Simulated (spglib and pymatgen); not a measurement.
# RbMnTe$_{2}$ in I-4m2

Space group I-4m2 (No. 119); a = b = 4.3936 Å, c = 14.7691 Å, α = β = γ = 90.00°

```csv
atom,site,symmetry,x,y,z
Rb,2a,-4m2,0.0000,0.0000,0.0000
Mn,2c,-4m2,0.0000,0.5000,0.2500
Te,4e,2mm.,0.0000,0.0000,0.3500
```

Expand the sites to the full conventional cell.

8 atoms, in fractional coordinates:

| atom | x | y | z |
|---|---|---|---|
| Rb | 0.0000 | 0.0000 | 0.0000 |
| Rb | 0.5000 | 0.5000 | 0.5000 |
| Mn | 0.0000 | 0.5000 | 0.2500 |
| Mn | 0.5000 | 0.0000 | 0.7500 |
| Te | 0.0000 | 0.0000 | 0.3500 |
| Te | 0.0000 | 0.0000 | 0.6500 |
| Te | 0.5000 | 0.5000 | 0.1500 |
| Te | 0.5000 | 0.5000 | 0.8500 |

The structure is the DFT-relaxed one (GGA, GGA+U or r2SCAN) of Materials Project entry mp-10287. Analysis: spglib and pymatgen, 0.01 Å.
